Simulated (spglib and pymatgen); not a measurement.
SrMnSb₂ in P4/nmm

```cif
data_Mn2Sb4Sr2
_chemical_formula_sum 'Sr2 Mn2 Sb4'
_space_group_name_H-M_alt 'P4/nmm :1'
_space_group_IT_number 129
_space_group_name_Hall 'P 4ab 2ab -1ab'
_cell_length_a 4.41701
_cell_length_b 4.41701
_cell_length_c 11.72009
_cell_angle_alpha 90.000
_cell_angle_beta 90.000
_cell_angle_gamma 90.000
loop_
_space_group_symop_operation_xyz
  'x, y, z'
  '-y+1/2, x+1/2, z'
  '-x, -y, z'
  'y+1/2, -x+1/2, z'
  'x+1/2, -y+1/2, -z'
  '-y, -x, -z'
  '-x+1/2, y+1/2, -z'
  'y, x, -z'
  '-x+1/2, -y+1/2, -z'
  'y, -x, -z'
  'x+1/2, y+1/2, -z'
  '-y, x, -z'
  '-x, y, z'
  'y+1/2, x+1/2, z'
  'x, -y, z'
  '-y+1/2, -x+1/2, z'
loop_
_atom_site_label
_atom_site_type_symbol
_atom_site_symmetry_multiplicity
_atom_site_Wyckoff_symbol
_atom_site_fract_x
_atom_site_fract_y
_atom_site_fract_z
_atom_site_occupancy
Sr1 Sr 2 c 0.00000 0.50000 0.23305 1
Mn1 Mn 2 b 0.50000 0.50000 0.50000 1
Sb1 Sb 2 a 0.00000 0.00000 0.00000 1
Sb2 Sb 2 c 0.50000 0.00000 0.35891 1
```

### Question
How many optical modes are there at Γ, of which symmetry, and which show in IR and Raman spectra?

### Answer
Point group 4/mmm, 8 atoms in the primitive cell, 24 modes. Γ = 2A1g + 2B1g + 4Eg + 4A2u + 4Eu. Acoustic: A2u + Eu. IR active: 3A2u + 3Eu. Raman active: 2A1g + 2B1g + 4Eg. Silent: none. (Labels as in phonopy's character tables, standard setting.)

The structure is the DFT-relaxed one (GGA, GGA+U or r2SCAN) of Materials Project entry mp-1079721. By spglib and pymatgen, symprec 0.01 Å.
